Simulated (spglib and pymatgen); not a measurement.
**Y2In in P6₃/mmc**

Space group P6₃/mmc (No. 194); a = b = 5.394 Å, c = 6.770 Å, α = β = 90.00°, γ = 120.00°

```
atom  site  symmetry       x       y       z
----  ----  --------  ------  ------  ------
Y       2a      -3m.  0.0000  0.0000  0.0000
Y       2d      -6m2  0.6667  0.3333  0.2500
In      2c      -6m2  0.3333  0.6667  0.2500
```

**Question.** Generate every atomic position in the conventional cell.

**Answer.** 6 atoms, in fractional coordinates:

```tsv
atom	x	y	z
Y	0.0000	0.0000	0.0000
Y	0.0000	0.0000	0.5000
Y	0.3333	0.6667	0.7500
Y	0.6667	0.3333	0.2500
In	0.3333	0.6667	0.2500
In	0.6667	0.3333	0.7500
```

The structure is the DFT-relaxed one (GGA, GGA+U or r2SCAN) of Materials Project entry mp-21294. Worked out with spglib and pymatgen to 0.01 Å.
